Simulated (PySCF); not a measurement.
Gas-phase reaction: WCl6 + 6 F ⇌ WF6 + 6 Cl

Energies from PySCF (xtb for GFN2), thermal terms from the rigid-rotor harmonic-oscillator model, ideal gas at 1 bar. † marks an energy on the PBE0/def2-TZVP geometry and frequencies; other levels use their own. MP2 freezes the core. Open shells (unrestricted): F (multiplicity 2, electronic degeneracy 6), Cl (multiplicity 2, electronic degeneracy 6); the rest are closed-shell singlets. GFN2 has no spin-polarisation term. Spin-orbit splitting is ignored; it lowers the true energy and changes the entropy of F, Cl. W: scalar-relativistic def2 core potential, no spin-orbit coupling. MP2 isn't extrapolated to the basis-set limit; its ΔH°(298 K) is -1032.8 kJ in def2-SVP and -982.8 kJ in def2-TZVPP. The harmonic model lacks anharmonicity and excited electronic states, which grow with temperature; levels with a mode under 35 cm⁻¹ are left out. Soft modes under 120 cm⁻¹ make the harmonic entropy rough for WCl6.

```tsv
level	ΔE electronic, kJ	ΔH°(298 K), kJ	ΔS°(298 K), J/K	ΔG°(2500 K), kJ
BLYP/def2-TZVP†	-1126	-1116	-21	-1035
GFN2-xTB	-1157	-1153	-16	-1101
M06-2X/def2-TZVP†	-990	-980	-21	-899
MP2/def2-SVP†	-1043	-1033	-21	-952
PBE0/def2-QZVP†	-964	-953	-21	-872
r2SCAN/def2-TZVP†	-982	-972	-21	-891
LDA/def2-TZVP†	-1177	-1166	-21	-1085
```
ΔH° is lowest at LDA/def2-TZVP† and highest at PBE0/def2-QZVP†. No reference value is set beside these.
